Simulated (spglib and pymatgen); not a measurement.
## CsGa7: a form to analyse

An unreduced description of a crystal follows.

```cif
data_Cs2Ga14
_chemical_formula_sum 'Cs2 Ga14'
_space_group_name_H-M_alt 'P 1'
_space_group_IT_number 1
_cell_length_a 19.68624
_cell_length_b 6.64063
_cell_length_c 28.96393
_cell_angle_alpha 90.000
_cell_angle_beta 11.230
_cell_angle_gamma 99.710
loop_
_space_group_symop_operation_xyz
  'x, y, z'
loop_
_atom_site_label
_atom_site_type_symbol
_atom_site_fract_x
_atom_site_fract_y
_atom_site_fract_z
_atom_site_occupancy
Cs1 Cs 0.61145 0.96847 0.57467 1
Cs2 Cs 0.61145 0.96847 0.18733 1
Ga1 Ga 0.02988 0.96847 0.17750 1
Ga2 Ga 0.21274 0.96847 0.96175 1
Ga3 Ga 0.19302 0.96847 0.58450 1
Ga4 Ga 0.19302 0.55004 0.58450 1
Ga5 Ga 0.81403 0.56976 0.59767 1
Ga6 Ga 0.61145 0.96847 0.92597 1
Ga7 Ga 0.01016 0.96847 0.80025 1
Ga8 Ga 0.77459 0.55004 0.01436 1
Ga9 Ga 0.61145 0.96847 0.83604 1
Ga10 Ga 0.40887 0.36718 0.16433 1
Ga11 Ga 0.21274 0.56976 0.96175 1
Ga12 Ga 0.44831 0.38690 0.74764 1
Ga13 Ga 0.02988 0.38690 0.17750 1
Ga14 Ga 0.01016 0.36718 0.80025 1
```

Find the space group, the conventional cell and the occupied Wyckoff positions.

Trigonal, point group -3m, Pearson symbol hR16; the primitive cell holds 16 atoms. Sites, in one of the equivalent choices of origin:

Space group R-3m, hexagonal axes (No. 166); a = b = 6.641 Å, c = 28.964 Å, α = β = 90.00°, γ = 120.00°

```csv
atom,site,symmetry,x,y,z
Cs,6c,3m,0.0000,0.0000,0.1937
Ga,18h,.m,0.1395,0.2790,0.0755
Ga,6c,3m,0.0000,0.0000,0.4550
Ga,18h,.m,0.4009,0.2004,0.0184
```

Structure: Materials Project mp-30574, relaxed with DFT. Worked out with spglib and pymatgen to 0.01 Å.
